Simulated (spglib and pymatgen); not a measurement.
# NaSb(PS$_{3}$)$_{2}$ in P2₁

Space group P2₁ (No. 4); a = 6.6429 Å, b = 7.7028 Å, c = 9.6038 Å, α = γ = 90.00°, β = 93.39°

```
atom  site  symmetry       x       y       z
----  ----  --------  ------  ------  ------
Na      2a         1  0.3027  0.0348  0.4927
Sb      2a         1  0.1877  0.7524  0.0162
P       2a         1  0.3101  0.3355  0.1813
P       2a         1  0.1942  0.5510  0.3142
S       2a         1  0.6577  0.9499  0.0135
S       2a         1  0.0549  0.1284  0.8115
S       2a         1  0.1347  0.4519  0.4963
S       2a         1  0.4077  0.7371  0.3000
S       2a         1  0.0912  0.1439  0.1730
S       2a         1  0.5679  0.2418  0.2691
```

**Question.** Do the factor-group analysis of the Γ-point phonons.

**Answer.** Point group 2, 20 atoms in the primitive cell, 60 modes. Γ = 30A + 30B. Acoustic: A + 2B. IR active: 29A + 28B. Raman active: 29A + 28B. Silent: none. (Labels as in phonopy's character tables, standard setting.)

The structure is the DFT-relaxed one (GGA, GGA+U or r2SCAN) of Materials Project entry mp-561303. (spglib and pymatgen; tolerance 0.01 Å.)
